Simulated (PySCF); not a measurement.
Gas-phase reaction: AlI3 + 2 AlH ⇌ 3 AlI + H2

Energies from PySCF (xtb for GFN2), thermal terms from the rigid-rotor harmonic-oscillator model, ideal gas at 1 bar. The comparison is the NASA 1993 polynomial table, which mixes measured and estimated data. After a fit of one offset per element over all species, the range-separated, M06-2X, PBE0/def2-QZVP and CCSD(T)/def2-TZVPP enthalpies, where run, lie to one side of the table for AlH (-36 kJ/mol): a fault of the table's entry, another state or a shared error of the levels is possible; this was not checked at source. † marks an energy on the PBE0/def2-TZVP geometry and frequencies; other levels use their own. All species are closed-shell singlets. I: scalar-relativistic def2 core potential, no spin-orbit coupling. For this reaction the table lies outside the span of B3LYP, CCSD(T), M06-2X, MP2, PBE0, r2SCAN, ωB97M-V, ωB97X-V in their largest bases here; which side is off was not settled. The table's entry may be an old estimate for AlI3, AlH, AlI (not checked at source).

```tsv
level	ΔH°(298 K), kJ
table	-121.7
GFN2-xTB	166.0
M06-2X/def2-TZVP†	?
PBE/def2-TZVP†	?
PBE0/def2-TZVP	-71.3
ωB97M-V/def2-TZVP†	-76.7
ωB97X-V/def2-TZVP†	?
```

Q: Some entries are withheld; supply them.

A: 
- M06-2X/def2-TZVP†, ΔH°(298 K), kJ: -94.2
- PBE/def2-TZVP†, ΔH°(298 K), kJ: -89.4
- ωB97X-V/def2-TZVP†, ΔH°(298 K), kJ: -43.5
